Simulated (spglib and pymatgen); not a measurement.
Cu3(P2O7)2 structure problem

An unreduced description of a crystal follows.

```
Cu3(P2O7)2
1.0
    7.01013     6.69611     0.00000
    2.16348     6.69611     0.00000
    9.11037     9.36118     7.77410
Cu O P
3 14 4
Direct
  0.02202   0.02375   0.20862
  0.54532   0.89055   0.64942
  0.49872   0.15695   0.76782
  0.11432   0.48435   0.94242
  0.59172   0.24205   0.94182
  0.19812   0.96375   0.24982
  0.51652   0.39965   0.39362
  0.15392   0.12895   0.37312
  0.92972   0.56315   0.47482
  0.84872   0.04725   0.68952
  0.84592   0.08375   0.16742
  0.89012   0.91855   0.04412
  0.45232   0.80545   0.47542
  0.52752   0.64785   0.02362
  0.20952   0.15485   0.83762
  0.19532   0.00025   0.72772
  0.83452   0.89265   0.57962
  0.94242   0.91365   0.91142
  0.85542   0.21665   0.02472
  0.18862   0.83085   0.39252
  0.10162   0.13385   0.50582
```

### Question
Determine the space group and list the independent atoms.

### Answer
Triclinic, point group -1, Pearson symbol aP21; the primitive cell holds 21 atoms. Sites, in one of the equivalent choices of origin:

Space group P-1 (No. 2); a = 4.847 Å, b = 7.037 Å, c = 8.482 Å, α = 67.97°, β = 75.66°, γ = 72.09°

| atom | site | symmetry | x | y | z |
|---|---|---|---|---|---|
| Cu | 2i | 1 | 0.0359 | 0.1691 | 0.5592 |
| Cu | 1a | -1 | 0.0000 | 0.0000 | 0.0000 |
| P | 2i | 1 | 0.3768 | 0.4869 | 0.2972 |
| P | 2i | 1 | 0.3505 | 0.1576 | 0.1839 |
| O | 2i | 1 | 0.3076 | 0.3311 | 0.4809 |
| O | 2i | 1 | 0.1835 | 0.0524 | 0.3710 |
| O | 2i | 1 | 0.6971 | 0.4788 | 0.2668 |
| O | 2i | 1 | 0.2964 | 0.4016 | 0.1645 |
| O | 2i | 1 | 0.2173 | 0.1573 | 0.0412 |
| O | 2i | 1 | 0.1739 | 0.7133 | 0.2662 |
| O | 2i | 1 | 0.6795 | 0.0554 | 0.1850 |

Coordinates from mp-1190666 of the Materials Project (computed, not measured). Worked out with spglib and pymatgen to 0.01 Å.
